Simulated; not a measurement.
Input:

Input for the program:
```yaml
crystal:
  periodic: [false, false, false]
  atoms:
    - {symbol: Si, position_ang: [0.09668247, -0.32180154, -0.66804310]}
    - {symbol: Br, position_ang: [-0.28005872, 0.28684177, 1.36653600]}
    - {symbol: O, position_ang: [0.65315036, 1.11873306, -1.61191420]}
    - {symbol: O, position_ang: [-1.18903519, -0.61283859, -1.57120739]}
    - {symbol: O, position_ang: [1.41517202, -1.18977826, -0.91639748]}
    - {symbol: H, position_ang: [0.05565989, 1.52445275, -2.26433038]}
    - {symbol: H, position_ang: [-2.02636728, -0.96279239, -1.24898826]}
    - {symbol: H, position_ang: [1.79833889, -1.81012309, -0.28729231]}
    - {symbol: H, position_ang: [1.58657150, 1.18529247, -1.87939323]}
basis:
  gaussian:
    orbitals: def2-TZVPP
hamiltonian:
  xc: pbe
total_charge: 1
magnetization: {spin_polarized: false}
correlation: {method: rpa, electrons: outside_noble_gas}
```

Predict the final energy.

-3089.80511 Eh (RPA@PBE/def2-TZVPP). The basis has 239 functions.

It need not be the lowest isomer of its formula.
